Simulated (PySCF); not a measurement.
Gas-phase reaction: H2SiO = SiH2 + O

Energies from PySCF (xtb for GFN2), thermal terms from the rigid-rotor harmonic-oscillator model, ideal gas at 1 bar. † marks an energy on the PBE0/def2-TZVP geometry and frequencies; other levels use their own. CCSD(T) freezes the core. 6-31G* has spherical d functions here. Open shells (unrestricted): O (multiplicity 3, electronic degeneracy 9); the rest are closed-shell singlets. GFN2 has no spin-polarisation term. Spin-orbit splitting is ignored; it lowers the true energy and changes the entropy of O. B3LYP is the form with VWN-RPA correlation. H2SiO: computed as isolated molecules; such fragments, hydroxides, amides, oligomers or adducts are transient or little studied in the gas. CCSD(T) isn't extrapolated to the basis-set limit; its ΔH°(298 K) is 534.2 kJ in def2-SVP and 588.9 kJ in def2-TZVPP. The harmonic model lacks anharmonicity and excited electronic states, which grow with temperature; levels with a mode under 35 cm⁻¹ are left out. Warning, large T1 diagnostic: H2SiO (CCSD(T)/def2-TZVPP†).

ΔH° and ΔS° at 298 K: B3LYP/6-31G* 574 kJ, 134 J/K; B3LYP/def2-TZVP† 601 kJ, 134 J/K; CCSD(T)/def2-TZVPP† 589 kJ, 134 J/K; GFN2-xTB 1122 kJ, 133 J/K; HF/6-31G* 328 kJ, 135 J/K; HF/def2-TZVP† 365 kJ, 134 J/K.

Question: With the heat capacities included, give log10 K (1 bar) at 500, 800, 1200, 1800, 2500 K from B3LYP/6-31G*, B3LYP/def2-TZVP†, CCSD(T)/def2-TZVPP†, GFN2-xTB, HF/6-31G*, HF/def2-TZVP†.

Answer: 
```tsv
T (K)	B3LYP/6-31G*	B3LYP/def2-TZVP†	CCSD(T)/def2-TZVPP†	GFN2-xTB	HF/6-31G*	HF/def2-TZVP†
500	-52.9	-55.8	-54.4	-110.2	-27.1	-31.1
800	-30.3	-32.1	-31.3	-66.2	-14.1	-16.7
1200	-17.8	-19.0	-18.4	-41.7	-6.9	-8.7
1800	-9.4	-10.2	-9.8	-25.4	-2.1	-3.3
2500	-4.7	-5.3	-5.0	-16.2	0.6	-0.4
```
